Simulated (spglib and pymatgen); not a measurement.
Nb₉Co₄Ge in I4/mcm

Space group I4/mcm (No. 140); a = 13.208 Å, b = 13.208 Å, c = 5.061 Å, α = 90.00°, β = 90.00°, γ = 90.00°

```json
[
 {"atom": "Nb", "site": "16k", "symmetry": "m..", "x": "0.2945", "y": "0.0693", "z": "0.0000"},
 {"atom": "Nb", "site": "16k", "symmetry": "m..", "x": "0.0870", "y": "0.1659", "z": "0.0000"},
 {"atom": "Nb", "site": "4b", "symmetry": "-42m", "x": "0.0000", "y": "0.5000", "z": "0.2500"},
 {"atom": "Co", "site": "8h", "symmetry": "m.2m", "x": "0.1327", "y": "0.3673", "z": "0.0000"},
 {"atom": "Co", "site": "8e", "symmetry": "..2/m", "x": "0.2500", "y": "0.2500", "z": "0.2500"},
 {"atom": "Ge", "site": "4a", "symmetry": "422", "x": "0.0000", "y": "0.0000", "z": "0.2500"}
]
```

Problem. Decompose the zone-centre vibrations into irreducible representations and say which are IR or Raman active.

Solution. Point group 4/mmm, 28 atoms in the primitive cell, 84 modes. Γ = 5A1g + 6A2g + 5B1g + 6B2g + 7Eg + 3A1u + 7A2u + 5B1u + 3B2u + 15Eu. Acoustic: A2u + Eu. IR active: 6A2u + 14Eu. Raman active: 5A1g + 5B1g + 6B2g + 7Eg. Silent: 6A2g + 3A1u + 5B1u + 3B2u. (Labels as in phonopy's character tables, standard setting.)

Structure: Materials Project mp-505764, relaxed with DFT. By spglib and pymatgen, symprec 0.01 Å.
